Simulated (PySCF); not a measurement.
Gas-phase reaction: 2 GaH3 + 3 H2 + N2 ⇌ 2 GaH3.NH3

Computed with PySCF (xtb for GFN2) and rigid-rotor harmonic-oscillator thermochemistry at 1 bar. † marks an energy on the PBE0/def2-TZVP geometry and frequencies; other levels use their own. CCSD(T) freezes the core. 6-31G* has spherical d functions here. All species are closed-shell singlets. B3LYP is the form with VWN-RPA correlation. Ga: all electrons, no relativistic terms. Adducts (GaH3.NH3) have no counterpoise correction, and HF, PBE, BLYP, B3LYP and PBE0 lack dispersion. GaH3, GaH3.NH3: computed as isolated molecules; such fragments, hydroxides, amides, oligomers or adducts are transient or little studied in the gas. CCSD(T) isn't extrapolated to the basis-set limit; its ΔH°(298 K) is -258.9 kJ in def2-SVP and -266.8 kJ in def2-TZVPP. The harmonic model lacks anharmonicity and excited electronic states, which grow with temperature; levels with a mode under 35 cm⁻¹ are left out. Soft modes under 120 cm⁻¹ make the harmonic entropy rough for GaH3.NH3.

```tsv
level	ΔE electronic, kJ	ΔH°(298 K), kJ	ΔS°(298 K), J/K	ΔG°(2000 K), kJ
B3LYP/6-31G*	-337	-244	-452	675
BLYP/def2-TZVP†	-284	-192	-452	727
CCSD(T)/def2-SVP†	-352	-259	-452	660
CCSD(T)/def2-TZVPP†	-359	-267	-452	652
GFN2-xTB	-621	-524	-453	393
HF/6-31G*	-301	-201	-450	723
HF/def2-TZVP†	-294	-202	-452	718
M06-2X/def2-TZVP†	-364	-272	-452	647
PBE/def2-SVP	-405	-315	-454	603
PBE0/def2-SVP†	-438	-345	-452	574
```
ΔH° is lowest at GFN2-xTB and highest at BLYP/def2-TZVP†. No reference value is set beside these.
